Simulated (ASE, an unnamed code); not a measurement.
# Relaxing KPPbS4 (Pnma) (56 atoms), part 2 of 2

Aim: bring KPPbS4 (Pnma) (56 atoms) to a nearby minimum of the energy and see what moves.

unnamed code; Kohn-Sham DFT, PBE, PAW (set soft_2), plane waves.

The cell: 8 K, 8 P, 8 Pb and 32 S. Spin–orbit coupling is left out.

So far. Step 3 (Cell and atoms relaxed): The relaxation changed the energy by -14.6 meV/atom, and atoms moved by 0.23 Å r.m.s., 0.39 Å at most.

**4. Structure statistics after relaxation**

Bonds before and after, by the cutoffs listed below:

| pair | bonds before | bonds after | mean before (Å) | mean after (Å) | spread before (Å) | spread after (Å) |
| --- | --- | --- | --- | --- | --- | --- |
| S-K | 64 | 64 | 3.419 | 3.475 | 0.092 | 0.094 |
| S-P | 32 | 32 | 2.049 | 2.062 | 0.015 | 0.011 |

Density 3.42 g/cm³, 28.09 Å³ an atom.

Pair distribution functions g(r), in bins of 0.2 Å:

| r (Å) | total | S-S | S-K | S-P | S-Pb | K-K | K-P |
| --- | --- | --- | --- | --- | --- | --- | --- |
| 2.00 | 2.98 | 0.00 | 0.00 | 18.25 | 0.00 | 0.00 | 0.00 |
| 2.20 | 0.00 | 0.00 | 0.00 | 0.00 | 0.00 | 0.00 | 0.00 |
| 2.40 | 0.00 | 0.00 | 0.00 | 0.00 | 0.00 | 0.00 | 0.00 |
| 2.60 | 0.00 | 0.00 | 0.00 | 0.00 | 0.00 | 0.00 | 0.00 |
| 2.80 | 0.00 | 0.00 | 0.00 | 0.00 | 0.00 | 0.00 | 0.00 |
| 3.00 | 1.59 | 0.00 | 0.00 | 0.00 | 9.77 | 0.00 | 0.00 |
| 3.20 | 0.59 | 0.11 | 0.00 | 0.00 | 3.40 | 0.00 | 0.00 |
| 3.40 | 3.21 | 5.07 | 8.18 | 0.00 | 1.29 | 0.00 | 0.00 |
| 3.60 | 1.55 | 0.74 | 4.79 | 0.00 | 0.00 | 0.00 | 0.00 |
| 3.80 | 0.52 | 0.50 | 0.00 | 0.00 | 0.00 | 0.00 | 3.91 |
| 4.00 | 1.14 | 2.21 | 0.00 | 0.00 | 1.35 | 0.00 | 4.83 |
| 4.20 | 1.31 | 2.21 | 0.00 | 0.97 | 0.99 | 0.00 | 5.48 |
| 4.40 | 0.86 | 1.08 | 1.04 | 0.13 | 0.00 | 0.00 | 0.00 |
| 4.60 | 0.67 | 0.71 | 0.00 | 0.94 | 0.00 | 0.00 | 0.00 |
| 4.80 | 0.41 | 0.00 | 0.41 | 1.49 | 0.52 | 0.82 | 0.00 |
| 5.00 | 0.77 | 0.00 | 1.16 | 0.20 | 1.09 | 11.07 | 0.00 |
| 5.20 | 0.54 | 0.00 | 0.73 | 1.06 | 0.80 | 0.74 | 0.00 |
| 5.40 | 0.74 | 0.55 | 0.17 | 1.24 | 1.27 | 0.00 | 0.66 |
| 5.60 | 1.59 | 1.80 | 0.47 | 2.92 | 0.93 | 0.00 | 4.41 |
| 5.80 | 1.29 | 1.16 | 1.93 | 3.37 | 0.30 | 0.00 | 0.00 |
| 6.00 | 0.85 | 1.26 | 0.97 | 0.69 | 0.61 | 0.00 | 0.00 |
| 6.20 | 0.63 | 0.73 | 0.89 | 0.00 | 1.40 | 0.00 | 0.00 |
| 6.40 | 1.03 | 1.34 | 1.49 | 0.17 | 1.14 | 0.00 | 0.00 |
| 6.60 | 1.61 | 2.15 | 1.79 | 0.91 | 1.68 | 0.00 | 0.00 |
| 6.80 | 1.69 | 2.05 | 0.42 | 1.21 | 1.11 | 6.72 | 2.74 |
| 7.00 | 0.69 | 0.05 | 1.80 | 0.70 | 0.75 | 0.00 | 0.60 |
| 7.20 | 1.00 | 0.75 | 1.23 | 1.45 | 0.66 | 0.00 | 1.50 |
| 7.40 | 1.23 | 1.51 | 0.76 | 1.42 | 0.76 | 0.00 | 1.76 |

Bonds by pair of elements; cutoffs follow the first minimum of g(r), held within bounds set by covalent radii, and pairs that aren't listed don't count as bonded:

| pair A-B | cutoff (Å) | bonds | mean length (Å) | spread (Å) | shortest (Å) | B about A | A about B |
| --- | --- | --- | --- | --- | --- | --- | --- |
| S-K | 4.03 | 64 | 3.48 | 0.094 | 3.31 | 2 | 8 |
| S-P | 2.48 | 32 | 2.06 | 0.011 | 2.05 | 1 | 4 |
| S-Pb | 3.34 | 51 | 3.06 | 0.089 | 2.95 | 1.59 | 6.38 |

The cutoff for S-Pb falls short of the minimum of g(r), so counts run low and odd coordinations can be artefacts.

How many atoms have how many bonded neighbours:

| element | mean | 4 | 5 | 6 | 7 | 8 |
| --- | --- | --- | --- | --- | --- | --- |
| K | 8 | 0 | 0 | 0 | 0 | 8 |
| P | 4 | 8 | 0 | 0 | 0 | 0 |
| Pb | 6.38 | 0 | 0 | 5 | 3 | 0 |
| S | 4.59 | 13 | 19 | 0 | 0 | 0 |

Bond angles (no mean is given where the spread exceeds 20°):

| angle | count | mean (°) | spread (°) |
| --- | --- | --- | --- |
| S-K-S | 224 | - | - |
| S-Pb-S | 138 | - | - |
| K-S-Pb | 94 | - | - |
| K-S-P | 64 | - | - |
| P-S-Pb | 51 | 92.3 | 7.8 |

Bond length by coordination (bonds to H left out):

| element | coordination | atoms | mean bond length (Å) |
| --- | --- | --- | --- |
| Pb | 6 | 5 | 3.04 |
| Pb | 7 | 3 | 3.08 |
| S | 4 | 13 | 2.91 |
| S | 5 | 19 | 3.08 |

**5. Single point at the relaxed geometry**

One more single point at the end of the walk gives the fuller output and checks the residual forces.

File input.yaml:

```yaml
crystal:
  lattice:
    - [16.87313, -0.002, -0.00671]
    - [-0.00078, 6.89613, -0.04771]
    - [-0.0051, -0.09275, 13.52154]
  atoms:
    - { symbol: K, position: [0.28684, 0.26642, 0.26995] }
    - { symbol: K, position: [0.21378, 0.74548, 0.52133] }
    - { symbol: K, position: [0.71423, 0.75785, 0.22881] }
    - { symbol: K, position: [0.78673, 0.26128, 0.97995] }
    [... 46 atom lines left out ...]
    - { symbol: S, position: [0.11057, 0.49013, 0.6924] }
    - { symbol: S, position: [0.37652, 0.51588, 0.95127] }
    - { symbol: S, position: [0.16682, 0.24971, 0.98638] }
    - { symbol: S, position: [0.33274, 0.74222, 0.73706] }
    - { symbol: S, position: [0.83266, 0.7486, 0.51337] }
    - { symbol: S, position: [0.66744, 0.25192, 0.76142] }
kpoints:
  mp_grid: { grid: [1, 2, 1] }
hamiltonian:
  xc: pbe
scf:
  occupations: { method: gaussian, width: 0.025 }
output:
  forces: true
  stress: true
  populations: true
  dos:
    method: { smearing: { sigma: 0.1 } }
    de: 0.1
    projected: { site_lists: { K: [K], P: [P], Pb: [Pb], S: [S] } }
  eigenvalues: true
  write_density: true
  write_potential: true
  volumetric_format: npy
```

Launch:

```console
> dft run input.yaml --threads 4 --pin off --max-ram 8192MiB --backend cpu --events-out ev --progress --plain --runs-dir out
```

Numbers of over 12 decimals in the logs are rounded to 6 here.

Log:

```text
[...]
Crystal: 56 atoms, lattice volume = 1573.282 Å³
Basis set: ecut = 420 eV, 30765 PW (Γ), exchange–correlation on 240×96×192 points (8 copies of the dense FFT grid, shifted against one another)
Bands: 264, of which v1, the nominal top of the filled ones, is band 208 counted from 1 (207 counted from 0)
Symmetry: 1 space group operations
[...]
k-points: 2
[...]
SCF iter   1: F=—  HF=-142503.233437 eV  |F-HF|=—  |Δ(HF+E_count)|=         —  Δρ=1.27e-3  dr2=3.84e-2  ethr=1.77e-3  ⟨swp⟩=8.0  Hψ=2499  notcnv=0  defer=22
[...]
SCF iter   9: F=-142503.230489 eV  HF=-142503.230489 eV  |F-HF|=4.60e-9  |Δ(HF+E_count)|=   6.14e-8  Δρ=5.60e-7  dr2=1.12e-8  ethr=2.40e-11  ⟨swp⟩=18.0  Hψ=4560  notcnv=0
SCF 1 converged in 9 iterations: F = -142503.230489 eV  dr2 = 1.12e-8
[...]
SCF converged after 9 iterations
Free energy (F): -142503.230489 eV
[...]
Internal energy: -142503.230489 eV  (E = F + TS)
E sigma→0 (E₀):  -142503.230489 eV
Fermi energy:    5.032875 eV
[...]
--- Forces (eV/Å), atoms counted from 1 ---
  atom   1  K      0.00003379    -0.00390626     0.00217478
  atom   2  K      0.00222452     0.00107490    -0.00847268
  atom   3  K     -0.00298516     0.00329413     0.00249651
  atom   4  K      0.00406961    -0.00209230     0.00174770
  atom   5  P      0.00199866     0.00258615    -0.00809795
  atom   6  P     -0.02062435     0.02181318     0.01456088
  atom   7  P     -0.00453806     0.00373155     0.00288936
  atom   8  P     -0.00069443     0.00438388    -0.01867448
  atom   9  Pb     0.00049526     0.00210630     0.00134208
  atom  10  Pb    -0.00517275    -0.00063457     0.00216820
  atom  11  Pb    -0.00024651     0.00297030    -0.00646833
  atom  12  Pb    -0.00322133    -0.01355336     0.00497541
  atom  13  S     -0.00385948    -0.00588811     0.00207662
  atom  14  S      0.00936606     0.00309902    -0.00104724
[...]
atom  55  S      0.00339918    -0.00228334     0.00060902
  atom  56  S      0.01608201     0.00063373     0.00718455
  max |Σ_I F_I| component: 2.13e-5 eV/Å
--- Stress (GPa, compression-positive) ---
        0.000381       0.001755       0.008530
        0.001755      -0.002117      -0.007197
        0.008530      -0.007197       0.008436
  P = ⅓ Tr σ = 0.0022 GPa (0.022 kbar)
--- Band table (eV) ---
[...]
--- Löwdin populations: 56 sites ---
  site symbol       q [e]
     0      K      8.2613
     1      K      8.2616
     2      K      8.2620
[...]
55      S      6.4932
  spilling = 0.008938 (of n_electrons = 416.000000)
```

The job ended after 29 s (4 threads of Arm Neoverse V2, shared host; peak memory 4.1 GiB; 1.9 min of CPU time).

Read from the output:

```yaml
free_energy: -142503.2305 eV
free_energy_per_atom: -2544.7005 eV/atom
scf_cycles: 9
pressure: 0.002233 GPa
r_m_s_force_component: 0.00696 eV/Å
longest_force: 0.03809 eV/Å
fermi_energy: 5.033 eV
spacing_of_highest_filled_and_lowest_empty_level: 2.479 eV
spilling_of_the_projection: 0.008938
```

Löwdin charges by element (they lack the spilled electrons, 0.066 e an atom on average):

| element | coordination | atoms | mean charge (e) | spread | least | most |
| --- | --- | --- | --- | --- | --- | --- |
| K | all | 8 | 0.739 | 5.0e-4 | 0.738 | 0.739 |
| P | all | 8 | 0.927 | 8.0e-4 | 0.926 | 0.929 |
| Pb | all | 8 | 0.585 | 0.0031 | 0.582 | 0.592 |
| S | all | 32 | -0.447 | 0.0304 | -0.493 | -0.401 |

States in the cell by windows of 1 eV, zero at the Fermi level; the larger projections on atomic orbitals stand beside the total:

| from (eV) | to (eV) | total | S p | Pb p | P p | S s | Pb s | K p |
| --- | --- | --- | --- | --- | --- | --- | --- | --- |
| -14 | -13 | 38.1 | 0.4 | 0.6 | 4.1 | 16.9 | 0.4 | 15.2 |
| -13 | -12 | 24.8 | 0.3 | 0.4 | 4.3 | 18.9 | 0.0 | 0.5 |
| -12 | -10 | 0.0 | 0.0 | 0.0 | 0.0 | 0.0 | 0.0 | 0.0 |
| -10 | -9 | 7.3 | 1.8 | 0.1 | 0.0 | 1.8 | 2.2 | 0.0 |
| -9 | -8 | 16.2 | 3.7 | 0.3 | 0.1 | 4.1 | 6.1 | 0.0 |
| -8 | -7 | 8.4 | 1.7 | 0.1 | 0.1 | 2.1 | 4.0 | 0.0 |
| -7 | -6 | 1.9 | 1.1 | 0.1 | 0.5 | 0.2 | 0.0 | 0.0 |
| -6 | -5 | 46.1 | 25.7 | 1.2 | 12.9 | 5.0 | 0.5 | 0.0 |
| -5 | -4 | 0.1 | 0.0 | 0.0 | 0.0 | 0.0 | 0.0 | 0.0 |
| -4 | -3 | 32.0 | 25.4 | 4.7 | 0.2 | 0.4 | 0.1 | 0.0 |
| -3 | -2 | 46.7 | 40.8 | 2.8 | 0.2 | 0.3 | 0.9 | 0.1 |
| -2 | -1 | 49.3 | 45.9 | 0.6 | 0.1 | 0.1 | 1.5 | 0.0 |
| -1 | 1 | 0.0 | 0.0 | 0.0 | 0.0 | 0.0 | 0.0 | 0.0 |
| 1 | 2 | 18.4 | 5.7 | 5.8 | 1.0 | 0.8 | 0.0 | 0.0 |
| 2 | 3 | 37.8 | 9.2 | 14.6 | 5.0 | 1.8 | 0.0 | 0.0 |
| 3 | 4 | 37.6 | 10.4 | 8.8 | 7.5 | 1.5 | 0.0 | 0.0 |

Between -26 and -14 eV lie 129 more states.

The levels nearest the highest filled one (over half full), pooled over k-points and spins:

| level less the highest filled one (eV) | occupation |
| --- | --- |
| -0.0703 | 2 |
| -0.0538 | 2 |
| -0.0526 | 2 |
| -0.0464 | 2 |
| -0.0107 | 2 |
| 0 | 2 |
| 2.48 | 0 |
| 2.51 | 0 |
| 2.58 | 0 |
| 2.61 | 0 |
| 2.69 | 0 |
| 2.72 | 0 |

Valence density in the ac plane at fractional y = 0.266, with atoms of K and P and Pb and S within 0.2 Å of it. It is the smooth field of the valence electrons, not physical close to the nuclei.

Ten steps, logarithmic in the rise over the least value, from '0' (0.0 e/Å³) to '9' (7.2 e/Å³), each cell a mean:
```
32223554553100000001123432110001578874101123
55433455432000001111357875210001357652000123
89853222210000000112479986311100012210000136
99863100001344210001357875323332100000111247
67642100014687631001234432345554210000111124
22221110015788741012333222355455310000000011
01122211013576520124555433456554310000000000
12234431100122100135655554455432100000000111
43444442100000000124555454344311000000001344
55543443210000000012232344443210000000013555
55444555432000000000011123332100134421013565
43224555553100000000001112221101478763112355
32223554553100000001123332110001578874101123
55433455432000001111357764210001357652000123
89853222210000000111368985311100112210000136
99863100001344210001357764323332100000111247
67642100014687631001223332345554210000111124
23221110015788741012333222355455310000000011
01122211013577521124555433456554210000000000
12234432100122100135555554455432100000000111
43444442100000000135555554244311000000001344
55543443210000000012333344443210000000013555
55444555432000000000111123332110134421013565
43224555553100000000001111111101468763112345
```
Columns run along a (16.9 Å), rows up along c (13.5 Å). Atoms in or near the plane, at fractional coordinates: K at (0.29, 0.27), K at (0.79, 0.98), P at (0.10, 0.11), P at (0.60, 0.14), Pb at (0.02, 0.36), S at (0.17, 0.49), S at (0.67, 0.26), K at (0.29, 0.77), K at (0.79, 0.48), P at (0.10, 0.61), P at (0.59, 0.64), Pb at (0.02, 0.86), Pb at (0.52, 0.89), S at (0.17, 0.99) and more.

Electrostatic potential energy in the ac plane at fractional y = 0.266, with atoms of K and P and Pb and S within 0.2 Å of it. With pseudopotentials it is smooth inside the atoms' cores, unlike the true potential.

Values in eV, 13 rows by 16 columns, each cell a mean:
```
 -3   3 -20  -7   9   9   8   0 -18   1   8   2 -29  -9   7   5
-32  -9   7   6   5   7   8 -11 -32 -10   7   6   4   7   8 -11
-21   0   8   3 -27  -8   7   4  -5   3 -17  -6   9   9   8  -1
  6   6   8   4 -19  -4   6 -13  -2  -3 -20  -5   9   9   9   8
  0 -26  -4   8   6   7   7 -13  -9 -38  -9   8   8   8   9   3
-11 -25 -10   6   9   9   9   9   6  -8   4   7   1   5   6 -24
  4   3 -27 -11   9   9   9   7   2   6   8   1 -34 -10   7   1
-22  -2  -4   2   8   8   8  -6 -32  -6   8   5 -11   1   8  -2
-32  -9   8   5  -8   2   8  -2 -23  -1  -2   3   8   8   8 -10
 -1   6   8   2 -34 -11   7   2   4   3 -28 -11   9   9   9   6
  6  -5   4   6  -1   4   4 -27 -13 -23 -11   5   9   9   9   8
 -9 -37 -10   8   8   8   8  -3  -2 -30  -6   8   7   7   7 -14
 -3  -5 -18  -3   9   9   9   8   7   5   7   4 -17  -3   6 -14
```
Columns run along a (16.9 Å; values clipped at the 3rd and 97th percentile), rows up along c (13.5 Å). Atoms in or near the plane, at fractional coordinates: K at (0.29, 0.27), K at (0.79, 0.98), P at (0.10, 0.11), P at (0.60, 0.14), Pb at (0.02, 0.36), S at (0.17, 0.49), S at (0.67, 0.26), K at (0.29, 0.77), K at (0.79, 0.48), P at (0.10, 0.61), P at (0.59, 0.64), Pb at (0.02, 0.86), Pb at (0.52, 0.89), S at (0.17, 0.99) and more.

Mean Löwdin charges: K +0.74, P +0.93, Pb +0.58, S -0.45 e (they miss 0.89 % of the electrons, so they add up to more than the cell's charge).

The surroundings of S56, whose charge lies farthest from its element's mean, nearest first, numbered as they follow in the input and with coordinates relative to it.

| atom | x | y | z | distance (Å) | bonds | Löwdin charge (e) |
| --- | --- | --- | --- | --- | --- | --- |
| S56 | 0.00 | 0.00 | 0.00 | 0.00 | 5 | -0.49 |
| P36 | -1.24 | -0.08 | -1.64 | 2.05 | 4 | 0.93 |
| Pb40 | -2.41 | 0.28 | 1.73 | 2.98 | 7 | 0.58 |
| S48 | -1.00 | 1.58 | -2.81 | 3.37 | 5 | -0.44 |
| S50 | -0.74 | -1.70 | -2.83 | 3.38 | 5 | -0.44 |
| S44 | -3.21 | -0.34 | -1.04 | 3.39 | 4 | -0.42 |
| K31 | 0.77 | -3.44 | -0.42 | 3.55 | 8 | 0.74 |
| K31 | 0.77 | 3.46 | -0.47 | 3.57 | 8 | 0.74 |
| K4 | 2.01 | 0.04 | 2.95 | 3.57 | 8 | 0.74 |

The column of bonds counts only the pairs S-K within 4.03 Å, S-P within 2.48 Å, S-Pb within 3.34 Å; other neighbours, such as metal atoms beside each other in a compound, aren't counted, and periodic images can show an atom twice.

**6. A run with a doubtful setting**

A doubtful change is made on purpose, to see how the program answers.

File input.yaml:

```yaml
crystal:
  lattice:
    - [17.045, 0.0, 0.0]
    - [0.0, 6.66, 0.0]
    - [0.0, 0.0, 12.946]
  atoms:
    [... the 56 atom lines of step 2 ...]
kpoints:
  mp_grid: { grid: [1, 2, 1] }
hamiltonian:
  xc: pbe
scf:
  occupations: { method: gaussian, width: 0.025 }
  NELM: 0.3
  max_iter: 60
output:
  forces: true
```

Log:

```text
Error: YAML parse error: error: line 69 column 3: unknown field `NELM`, expected one of max_iter, algorithm, n_extra_bands, self_checks, convergence, lower_state_search, omitted_lower_state_checks, lower_solution_reach, mixing, occupations, eigensolver, initial_density, exx
  --> <input>:69:3
   |
67 | scf:
68 |   occupations: { method: gaussian, width: 0.025 }
69 |   NELM: 0.3
   |   ^ unknown field `NELM`, expected one of max_iter, algorithm, n_extra_bands, self_checks, convergence, lower_state_search, omitted_lower_state_checks, lower_solution_reach, mixing, occupations, eigensolver, initial_density, exx
70 |   max_iter: 60
71 | output:
   |
```

It took 0.02 s on 4 threads; peak memory 0.022 GiB.

The run ended with an error.

The program's message: “Error: YAML parse error: error: line 69 column 3: unknown field `NELM`, expected one of max_iter, algorithm, n_extra_bands, self_checks, convergence, lower_state_search, omitted_lower_state_checks, lo …”

The fault in the input: a keyword of another program (scf.NELM = 0.3). The fix is to take the foreign keyword out.

**7. Outcome**

| Item | Value |
| --- | --- |
| energy change in the relaxation | -14.64 meV/atom |
| r.m.s. displacement | 0.229 Å |
| largest displacement | 0.386 Å |
| free energy per atom | -2544.7005 eV/atom |
| density | 3.424 g/cm³ |
| pressure | 0.002233 GPa |
| r.m.s. force component | 0.00696 eV/Å |
| gap (highest filled to lowest empty level) | 2.479 eV |
| wall time of the 3 DFT runs | 4.6 min |

Relaxation lowers the energy by 14.6 meV/atom and moves atoms by 0.23 Å r.m.s.; the r.m.s. force component goes from 0.15 to 0.0070 eV/Å, the pressure goes from 1.3 to 0.0022 GPa, and the gap from 2.24 to 2.48 eV. Displacements are taken in the final cell, so they leave out its strain. The cell grew by 7.1 % in volume. First to last step the energy falls by 0.820 eV, across changes of basis; the largest move, 0.39 Å, is that of Pb10. The S-K bonds change most in mean length: from 3.419 Å (spread 0.092) to 3.475 Å (spread 0.094). The highest filled and lowest empty levels differ by 2.48 eV on the run's k-points; the mesh holds the band edges only if they fold onto it, so the gap at this level can be narrower or closed.

[Logs are printed without paths, hosts, clocks, repeated set-up lines and the standing remarks that a program may print on its own settings, such as how far it seeks lower states.]

[Hosts, paths, dates, database ids (printed as entryN), source tags and the programs' standing remarks are cut or masked in the printed files.]
